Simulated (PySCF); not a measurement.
# H3S2Si, SMILES `S[SiH]S` (H–S–Si–S torsion -167°, S–Si–S–H torsion 58°) (charge 0, multiplicity 2)

These are PBE-D3(BJ)/def2-TZVP (PySCF) values and carry that method's errors.

* **highest occupied spin orbital**: -4.94 eV
* **dipole moment**: 1.12 D
* **total energy**: -29585.36 eV
* **cost**: very roughly 2.3 core-minutes

```xyz
6

S      1.3497    -0.9573    -0.3131
Si    -0.0038     0.6204     0.2759
S     -1.9858     0.0297    -0.2916
H      2.3869    -0.4640     0.4077
H      0.2097     1.8881    -0.5096
H     -1.9568    -1.1169     0.4307
```
Charge 0, spin multiplicity 2.
